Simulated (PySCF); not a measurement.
A structure optimised at PBE-D3(BJ)/def2-TZVPD, used in a PySCF frequency run:

```
Na
H 1 1.8869
```

Q: Write its SMILES, formula and point group.

A: [NaH], HNa, C∞v

Q: What are its rotational constants (standard atomic weights)?

A: 147.00 GHz (linear rotor, B only)
